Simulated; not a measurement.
The molecule MgS-, multiplicity 2 (lowest of 2S+1 = 2, 4 at CCSD(T)/def2-TZVPP on PBE0 minima; our sources give no spin for the ground state, which may be another).

Seven points along R, fitted to fifth degree in 1/R; most abundant isotopes. In def2 and cc sets the state is the lowest found near the PBE0 minimum, followed along R.

Codes used: the program. Values without a source in brackets are computed.

Energies at B97M-V/def2-TZVPP:

```
R (Å)       E (hartree)
--------  -------------
2.053971  -598.17512939
2.109186  -598.17918401
2.159983  -598.18111690
2.217406  -598.18163689
2.274829  -598.18075821
2.341086  -598.17842248
2.418386  -598.17441943
```

Task: With a reduced mass of 13.7043 u, find the minimum, the force constant and the constants.

Result: A fifth-degree polynomial in 1/R puts the minimum at r_e = 2.2078 Å with force constant 192 N/m. Then ω_e = (1/2πc)√(k/μ) = 488 cm⁻¹ and B_e = h/(8π²cμr_e²) = 0.2524 cm⁻¹; the cubic and quartic terms give α_e = 0.0017 and ω_e x_e = 2.7 cm⁻¹.
